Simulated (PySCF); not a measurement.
Gas-phase reaction: 5 C4H8 (isobutene) → 2 C4H2 + 6 C2H6

Energies from PySCF (xtb for GFN2), thermal terms from the rigid-rotor harmonic-oscillator model, ideal gas at 1 bar. 'Table' is the NASA 1993 thermochemical table (part measured, part estimated). After a fit of one offset per element over all species, the range-separated, M06-2X, PBE0/def2-QZVP and CCSD(T)/def2-TZVPP enthalpies, where run, lie to one side of the table for C4H2 (+23 kJ/mol): a fault of the table's entry, another state or a shared error of the levels is possible; this was not checked at source. † marks an energy on the PBE0/def2-TZVP geometry and frequencies; other levels use their own. MP2 and CCSD(T) freeze the core. All species are closed-shell singlets. B3LYP is the form with VWN-RPA correlation. MP2 isn't extrapolated to the basis-set limit. CCSD(T) isn't extrapolated to the basis-set limit. The table's entry may be an old estimate for C4H2 (not checked at source).

```csv
level,"ΔH°(298 K), kJ"
table,482.4
B3LYP/def2-TZVP†,[?]
CCSD(T)/def2-SVP†,[?]
GFN2-xTB,485.6
MP2/def2-TZVPP†,471.0
PBE/def2-TZVP†,[?]
PBE0/def2-QZVP†,531.0
PBE0/def2-SVP†,568.4
ωB97M-V/def2-TZVP†,[?]
ωB97X-V/def2-TZVP†,550.2
```

### Question
What belongs in the gaps?

### Answer

- B3LYP/def2-TZVP†, ΔH°(298 K), kJ: 432.8
- CCSD(T)/def2-SVP†, ΔH°(298 K), kJ: 508.1
- PBE/def2-TZVP†, ΔH°(298 K), kJ: 485.8
- ωB97M-V/def2-TZVP†, ΔH°(298 K), kJ: 526.2
